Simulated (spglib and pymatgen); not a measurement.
# Cd(CuSe)2: a form to analyse

```cif
data_CdCu2Se2
_chemical_formula_sum 'Cd1 Cu2 Se2'
_space_group_name_H-M_alt 'P-3m1'
_space_group_IT_number 164
_space_group_name_Hall '-P 3 2"'
_cell_length_a 3.99040
_cell_length_b 3.99040
_cell_length_c 6.87825
_cell_angle_alpha 90.000
_cell_angle_beta 90.000
_cell_angle_gamma 120.000
loop_
_atom_site_label
_atom_site_type_symbol
_atom_site_symmetry_multiplicity
_atom_site_Wyckoff_symbol
_atom_site_fract_x
_atom_site_fract_y
_atom_site_fract_z
_atom_site_occupancy
Cd1 Cd 1 a 0.00000 0.00000 0.00000 1
Cu1 Cu 2 d 0.33333 0.66667 0.40627 1
Se1 Se 2 d 0.66667 0.33333 0.24382 1
```

Which lines does a powder of this crystal give with Fe Kα radiation (λ = 1.93735 Å)?

Simulated powder pattern, Fe Kα, λ = 1.93735 Å (kinematic, ideal powder, no thermal factors, no anomalous dispersion; the 30 strongest lines at most, above 1 %, up to 2θ = 90°):

```json
[
 {"2θ (°)": "32.56", "I/Imax (%)": "2.4", "hkl": "(1 0 -1 0)"},
 {"2θ (°)": "36.56", "I/Imax (%)": "100", "hkl": "(1 0 -1 1)+(0 1 -1 1)"},
 {"2θ (°)": "46.83", "I/Imax (%)": "64", "hkl": "(1 0 -1 2)+(0 1 -1 2)"},
 {"2θ (°)": "49.98", "I/Imax (%)": "3.1", "hkl": "(0003)"},
 {"2θ (°)": "58.09", "I/Imax (%)": "68", "hkl": "(1 1 -2 0)"},
 {"2θ (°)": "60.93", "I/Imax (%)": "53", "hkl": "(0 1 -1 3)+(1 0 -1 3)"},
 {"2θ (°)": "68.57", "I/Imax (%)": "2.5", "hkl": "(0004)"},
 {"2θ (°)": "70.62", "I/Imax (%)": "15", "hkl": "(0 2 -2 1)+(2 0 -2 1)"},
 {"2θ (°)": "77.72", "I/Imax (%)": "15", "hkl": "(0 2 -2 2)+(2 0 -2 2)"},
 {"2θ (°)": "77.98", "I/Imax (%)": "3.7", "hkl": "(1 0 -1 4)+(0 1 -1 4)"},
 {"2θ (°)": "80.12", "I/Imax (%)": "4.8", "hkl": "(1 1 -2 3)"},
 {"2θ (°)": "89.17", "I/Imax (%)": "20", "hkl": "(2 0 -2 3)+(0 2 -2 3)"},
 {"2θ (°)": "89.52", "I/Imax (%)": "3.3", "hkl": "(0005)"}
]
```

Structure: Materials Project mp-1096867, relaxed with DFT. Worked out with spglib and pymatgen to 0.01 Å.
